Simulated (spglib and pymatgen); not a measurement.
ZnPt$_{3}$: cubic, a = 3.8985 Å, b = 3.8985 Å, c = 3.8985 Å, α = 90.00°, β = 90.00°, γ = 90.00°.

Problem. Compute d for (3 3 -1) and (313) and their interplanar angle.

Solution. d(3 3 -1) = 0.894 Å, d(313) = 0.894 Å, angle between normals 61.7°; both lie in the zone [5 -6 -3].

Problem. Give the spacings of the planes (2 -1 3) and (1 -2 1) and the angle between them.

Solution. d(2 -1 3) = 1.042 Å, d(1 -2 1) = 1.592 Å, angle between normals 40.2°; both lie in the zone [5 1 -3].

Problem. Give the spacings of the planes (223) and (013) and the angle between them.

Solution. d(223) = 0.946 Å, d(013) = 1.233 Å, angle between normals 32.5°; both lie in the zone [3 -6 2].

The structure is the DFT-relaxed one (GGA, GGA+U or r2SCAN) of Materials Project entry mp-30856. By spglib and pymatgen, symprec 0.01 Å.
